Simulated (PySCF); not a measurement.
Gas-phase reaction: 2 BH₂Cl + NH₂ ⇌ B + 4 H + BCl₂NH₂

Computed with PySCF and rigid-rotor harmonic-oscillator thermochemistry at 1 bar. † marks an energy on the PBE0/def2-TZVP geometry and frequencies; other levels use their own. MP2 and CCSD(T) freeze the core. 6-31G* has spherical d functions here. Open shells (unrestricted): NH₂ (multiplicity 2), B (multiplicity 2, electronic degeneracy 6), H (multiplicity 2); the rest are closed-shell singlets. Spin-orbit splitting is ignored; it lowers the true energy and changes the entropy of B. B3LYP is the form with VWN-RPA correlation. BH₂Cl, BCl₂NH₂: computed as isolated molecules; such fragments, hydroxides, amides, oligomers or adducts are transient or little studied in the gas. MP2 isn't extrapolated to the basis-set limit; its ΔH°(298 K) is 912.2 kJ in def2-SVP and 949.6 kJ in def2-TZVPP. CCSD(T) isn't extrapolated to the basis-set limit; its ΔH°(298 K) is 957.1 kJ in def2-SVP and 993.6 kJ in def2-TZVPP. The harmonic model lacks anharmonicity and excited electronic states, which grow with temperature; levels with a mode under 35 cm⁻¹ are left out. Internal rotation in BCl₂NH₂ is treated as a harmonic vibration of one conformer, which makes the entropy rough.

```
level                ΔE electronic, kJ  ΔH°(298 K), kJ  ΔS°(298 K), J/K  ΔG°(800 K), kJ
-------------------  -----------------  --------------  ---------------  --------------
B3LYP/6-31G*                      1106            1048              243             837
B3LYP/def2-TZVP†                  1094            1038              243             827
CCSD(T)/def2-TZVPP†               1050             994              243             783
HF/6-31G*                          903             841              242             632
MP2/def2-TZVPP†                   1006             950              243             739
PBE0/def2-TZVP                    1047             990              243             779
ωB97M-V/def2-TZVP†                1060            1004              243             793
```
ΔH° is lowest at HF/6-31G* and highest at B3LYP/6-31G*. No reference value is set beside these.
